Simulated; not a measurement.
Input file for the program: R-r2SCAN/def2-TZVPP on C5H8 (SMILES C=C/C=C/C).

Input for the program:
```yaml
crystal:
  periodic: [false, false, false]
  atoms:
    - {symbol: C, position_ang: [1.22849369, -2.05091900, 1.17583557]}
    - {symbol: C, position_ang: [0.50398955, -0.93081532, 1.13426312]}
    - {symbol: C, position_ang: [0.15229714, -0.22250297, -0.08104347]}
    - {symbol: C, position_ang: [-0.57405878, 0.89834809, -0.11397692]}
    - {symbol: C, position_ang: [-0.94865720, 1.64446692, -1.35126023]}
    - {symbol: H, position_ang: [1.46319458, -2.54102949, 2.11088979]}
    - {symbol: H, position_ang: [1.60880572, -2.51073652, 0.27096291]}
    - {symbol: H, position_ang: [0.14052268, -0.49962119, 2.06331427]}
    - {symbol: H, position_ang: [0.51318403, -0.64837467, -1.01450631]}
    - {symbol: H, position_ang: [-0.92810279, 1.31257190, 0.82727200]}
    - {symbol: H, position_ang: [-2.03578279, 1.71568743, -1.45476825]}
    - {symbol: H, position_ang: [-0.55222168, 1.16151746, -2.24529629]}
    - {symbol: H, position_ang: [-0.57166414, 2.67140735, -1.32168617]}
basis:
  gaussian:
    orbitals: def2-TZVPP
hamiltonian:
  xc: {name: r2SCAN}
scf: {lower_state_search: off}
```

Output:

```
WARN dft: RAYON_NUM_THREADS=1 ignored (pool sized by the plan → 1); use --threads N
Functional definition: r2SCAN
these checks for a lower state are left out or cut short: stability, starts, cluster_reference, orbital_swaps, neighbouring_geometries, increment
integrals: 0.17 GiB planned
1372 factors; their error is unknown
mean field: 1.37 GiB planned
mean field evaluation 1: about -5299.9634 eV, gradient 7.3e1 eV
mean field evaluation 2: about -5293.4690 eV, gradient 8.7e1 eV
mean field evaluation 4: about -5312.9622 eV, gradient 1.0e1 eV
mean field evaluation 8: about -5313.2462 eV, gradient 3.4e-1 eV
mean field evaluation 16: about -5313.2067 eV, gradient 1.1e-3 eV
mean field -5313.20665440 eV, -195.2567431285 hartree, gradient 4.7e-6 eV, S^2 0.000000; 0 other end points of the search recorded, 0 dependent functions left out
reference -5313.20666737 eV, -195.2567436049 hartree; 19, 19 occupied and 248, 248 virtual orbitals, 1372 factors
Total energy: -5313.20666737 eV, -195.2567436049 hartree
Checks for a lower state left out: stability, starts, cluster_reference, orbital_swaps, neighbouring_geometries, increment
```

The calculation finished and met its thresholds.

Cost: very roughly 7 core-seconds.
